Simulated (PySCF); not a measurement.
Gas-phase reaction: ZnH2 + 2 F = ZnF2 + H2

Method: PySCF energies plus ideal-gas RRHO corrections (1 bar). † marks an energy on the PBE0/def2-TZVP geometry and frequencies; other levels use their own. CCSD(T) freezes the core. Open shells (unrestricted): F (multiplicity 2); the rest are closed-shell singlets. Spin-orbit splitting is ignored; it lowers the true energy and changes the entropy of F. Zn: all electrons, no relativistic terms. ZnH2: computed as isolated molecules; such fragments, hydroxides, amides, oligomers or adducts are transient or little studied in the gas. CCSD(T) isn't extrapolated to the basis-set limit.

PBE0/def2-TZVP gives ΔH°(298 K) = -773 kJ.

Q: What do CCSD(T)/def2-TZVPP†, HF/def2-TZVP†, M06-2X/def2-TZVP† give?

A: CCSD(T)/def2-TZVPP†: -779 kJ; HF/def2-TZVP†: -541 kJ; M06-2X/def2-TZVP†: -814 kJ. For scale, ΔH°(298 K) is -773 kJ at this level, -789 kJ at ωB97M-V/def2-TZVP†, and runs from -938 to -541 kJ over the 19 levels computed († marks an energy on the PBE0/def2-TZVP geometry).
